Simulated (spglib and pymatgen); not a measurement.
Space group P4₂/mnm (No. 136); a = b = 7.1759 Å, c = 3.8579 Å, α = β = γ = 90.00°

```
atom  site  symmetry       x       y       z
----  ----  --------  ------  ------  ------
Lu      2b      m.mm  0.0000  0.0000  0.5000
Fe      8i       m..  0.0909  0.3546  0.0000
Ge      4g      m.2m  0.2845  0.2845  0.5000
```

**Question.** Which lines does a powder of this crystal give with Cu Kα radiation (λ = 1.54184 Å)?

**Answer.** Simulated powder pattern, Cu Kα, λ = 1.54184 Å (kinematic, ideal powder, no thermal factors, no anomalous dispersion; the 30 strongest lines at most, above 1 %, up to 2θ = 90°):

| 2θ (°) | d (Å) | I/Imax (%) | hkl |
|---|---|---|---|
| 17.48 | 5.074 | 6.5 | (110) |
| 24.81 | 3.588 | 3.1 | (200) |
| 26.23 | 3.398 | 22 | (101) |
| 29.08 | 3.071 | 2.3 | (111) |
| 35.38 | 2.537 | 30 | (220) |
| 36.42 | 2.467 | 100 | (211) |
| 39.72 | 2.269 | 39 | (310) |
| 42.65 | 2.120 | 25 | (221) |
| 44.57 | 2.033 | 13 | (301) |
| 46.42 | 1.956 | 39 | (311) |
| 47.11 | 1.929 | 28 | (002) |
| 52.58 | 1.740 | 11 | (410) |
| 54.23 | 1.691 | 4.9 | (330) |
| 58.15 | 1.586 | 15 | (411) |
| 60.27 | 1.536 | 13 | (222) |
| 63.27 | 1.470 | 19 | (312) |
| 66.43 | 1.407 | 10 | (510) |
| 69.94 | 1.345 | 20 | (431)+(501) |
| 70.70 | 1.333 | 2.6 | (520) |
| 73.25 | 1.292 | 7.8 | (412) |
| 74.63 | 1.272 | 3.8 | (332) |
| 74.85 | 1.269 | 5.9 | (440) |
| 75.48 | 1.260 | 12 | (521) |
| 80.46 | 1.194 | 9.9 | (213) |
| 84.46 | 1.147 | 2.9 | (223) |
| 85.39 | 1.137 | 10 | (512) |
| 85.60 | 1.135 | 4.8 | (620) |
| 85.79 | 1.133 | 2.3 | (303) |
| 87.11 | 1.119 | 5.8 | (313) |
| 89.36 | 1.096 | 2.7 | (522) |

Structure: Materials Project mp-1104494, relaxed with DFT. Worked out with spglib and pymatgen to 0.01 Å.
